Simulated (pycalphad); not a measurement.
Computed with pycalphad from the COST 507 light-alloy database (1999), at 1 atm. No gas phase is included, though pure Mg would boil below 1377 °C. The data set is of 1999 and partly superseded. Not assessed as a whole: an extrapolation from subsystems, which can miss ternary compounds. Kinetics are ignored, which matters at the lower temperatures.

Molar enthalpy of Al-2.46Mg-2.2Cr (at.%) in equilibrium (SER reference):

```csv
T (°C),H (kJ/mol),phases
1377,50.96,liquid
1297,48.40,liquid
1217,45.84,liquid
1137,43.28,liquid
1057,40.72,liquid
977,38.17,liquid
897,35.62,liquid
857,34.35,liquid
817,31.85,liquid + AL11CR2
737,27.86,liquid + AL13CR2
657,24.89,liquid + AL13CR2
617,15.05,fcc + AL13CR2
577,13.74,fcc + AL13CR2
497,11.23,fcc + AL13CR2
417,8.84,fcc + AL13CR2
337,6.54,fcc + AL13CR2
257,4.31,fcc + AL13CR2
177,2.16,fcc + AL13CR2
97,-0.07,fcc + AL13CR2 + ALMG_BETA
```

Cooling from 857 °C to 617 °C, across the freezing range, releases 19.3 kJ/mol, or 702 J/g. The slope is 32 J/(mol K) in the liquid and 33 J/(mol K) just below the solidus, where it includes any heat of precipitation. Liquidus 853 °C, solidus 618 °C. Changes were sought between steps of 40 K, so a narrower field can be missed.

Database names, with the compositions (at.%) that they take in these runs: AL11CR2: Al 85 Cr 15; AL13CR2: Al 87 Cr 13; ALMG_BETA: Al 61 Mg 39.
